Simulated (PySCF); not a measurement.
Input file for PySCF: R-B3LYP/6-311+G** on C2H6O (SMILES COC).

```python
from pyscf import gto, scf, dft, mp
from pyscf.data.elements import chemcore

mol = gto.M(
    atom='''
    C     1.67819651   -0.15809934    4.45457468
    O     0.54317179    0.65467530    4.24608589
    C    -0.55462493    0.26004902    5.04054866
    H     1.47067885   -1.20454842    4.19872460
    H     2.01506021   -0.11031272    5.49801137
    H     2.46996356    0.21609880    3.80746245
    H    -0.86334169   -0.76735181    4.81067894
    H    -1.37778943    0.93724784    4.81806258
    H    -0.31556926    0.32524795    6.10972326
    ''',
    basis='6-311+g**',
    charge=0, spin=0, verbose=3, max_memory=1800)
mf = dft.RKS(mol, xc='b3lyp')
mf.conv_tol = 1e-8
mf.max_cycle = 100
mf.kernel()
if not mf.converged:
    mf = mf.newton().run(mf.mo_coeff, mf.mo_occ)
```

Output:

```
converged SCF energy = -155.077012929927
```

The run converged.

Cost: very roughly 10 core-seconds.
